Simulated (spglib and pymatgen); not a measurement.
## MgCu₂O₃ structure problem

This cell was written in a non-standard basis with a shifted origin.

```xyz
12
Lattice="2.5165 -1.8416 0.8567 4.7782 2.4454 -8.7790 -2.4554 0.8723 9.0881" Properties=species:S:1:pos:R:3 pbc="T T T"
Cu     5.5964     1.0965    -3.2757
Cu     2.3131     0.8310    -2.4415
Cu     1.5088     1.1168     0.5356
Cu     6.4008     0.8107    -6.2527
Mg     4.2189     1.7937    -0.4081
Mg     1.2352     1.0061     3.7790
O      2.8909    -0.0640     2.8231
O      5.1300     1.5892    -5.0599
O      2.5633     2.8638     0.5479
O      2.7796     0.3382    -0.6572
O      3.3152     2.5966    -2.2353
O      2.1389     0.2032     5.6062
```

Q: Find the space group, the conventional cell and the occupied Wyckoff positions.

A: Orthorhombic, point group mmm, Pearson symbol oP12; the primitive cell holds 12 atoms. Sites, in one of the equivalent choices of origin:

Space group Pmmn, origin choice 1 (No. 59); a = 4.0619 Å, b = 9.4543 Å, c = 3.2339 Å, α = 90.00°, β = 90.00°, γ = 90.00°

| atom | site | symmetry | x | y | z |
|---|---|---|---|---|---|
| Mg | 2a | mm2 | 0.0000 | 0.0000 | 0.3819 |
| Cu | 4e | m.. | 0.0000 | 0.3362 | 0.1625 |
| O | 4e | m.. | 0.5000 | 0.3469 | 0.1096 |
| O | 2b | mm2 | 0.5000 | 0.0000 | 0.4923 |

Structure: Materials Project mp-27226, relaxed with DFT. By spglib and pymatgen, symprec 0.01 Å.
